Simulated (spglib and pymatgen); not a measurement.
# Ca$_{4}$Mn$_{2}$O$_{7}$ in Cmce

Space group Cmce (No. 64); a = 12.3339 Å, b = 5.4221 Å, c = 10.1011 Å, α = 90.00°, β = 90.00°, γ = 90.00°

```tsv
atom	site	symmetry	x	y	z
Ca	16g	1	0.3478	0.2931	0.1252
Mn	8f	m..	0.0000	0.2677	0.1247
O	4a	2/m..	0.0000	0.0000	0.0000
O	8f	m..	0.0000	0.0874	0.3070
O	16g	1	0.1611	0.2613	0.1202
```

**Question.** Do the factor-group analysis of the Γ-point phonons.

**Answer.** Point group mmm, 26 atoms in the primitive cell, 78 modes. Γ = 10Ag + 8B1g + 8B2g + 10B3g + 9Au + 12B1u + 12B2u + 9B3u. Acoustic: B1u + B2u + B3u. IR active: 11B1u + 11B2u + 8B3u. Raman active: 10Ag + 8B1g + 8B2g + 10B3g. Silent: 9Au. (Labels as in phonopy's character tables, standard setting.)

The structure is the DFT-relaxed one (GGA, GGA+U or r2SCAN) of Materials Project entry mp-18952. Worked out with spglib and pymatgen to 0.01 Å.
